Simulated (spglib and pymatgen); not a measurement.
Space group I4/mcm (No. 140); a = 8.0785 Å, b = 8.0785 Å, c = 15.8432 Å, α = 90.00°, β = 90.00°, γ = 90.00°

```json
[
 {"atom": "Sr", "site": "16l", "symmetry": "..m", "x": "0.3196", "y": "0.1804", "z": "0.1408"},
 {"atom": "Sr", "site": "4c", "symmetry": "4/m..", "x": "0.0000", "y": "0.0000", "z": "0.0000"},
 {"atom": "Si", "site": "8h", "symmetry": "m.2m", "x": "0.1070", "y": "0.3930", "z": "0.0000"},
 {"atom": "Si", "site": "4a", "symmetry": "422", "x": "0.0000", "y": "0.0000", "z": "0.2500"}
]
```

Q: Decompose the zone-centre vibrations into irreducible representations and say which are IR or Raman active.

A: Point group 4/mmm, 16 atoms in the primitive cell, 48 modes. Γ = 3A1g + 3A2g + 2B1g + 3B2g + 5Eg + 2A1u + 5A2u + 3B1u + B2u + 8Eu. Acoustic: A2u + Eu. IR active: 4A2u + 7Eu. Raman active: 3A1g + 2B1g + 3B2g + 5Eg. Silent: 3A2g + 2A1u + 3B1u + B2u. (Labels as in phonopy's character tables, standard setting.)

Q: State what symmetry allows for the dielectric, piezoelectric and elastic tensors.

A: 
```
Item                                                                                    Value
------------------------  -------------------------------------------------------------------
Point group                                                                             4/mmm
Centre of inversion                                                                       yes
Chiral (Sohncke) group                                                                     no
Spontaneous polarisation                                                            forbidden
Dielectric tensor                                       2 independent; non-zero ε11, ε22, ε33
Piezoelectric tensor                                                                 all zero
Elastic tensor            6 independent; non-zero C11, C12, C13, C22, C23, C33, C44, C55, C66
```

(Cartesian frame: a along x, b in the xy plane; Voigt indices.)

The structure is the DFT-relaxed one (GGA, GGA+U or r2SCAN) of Materials Project entry mp-746. Analysis: spglib and pymatgen, 0.01 Å.
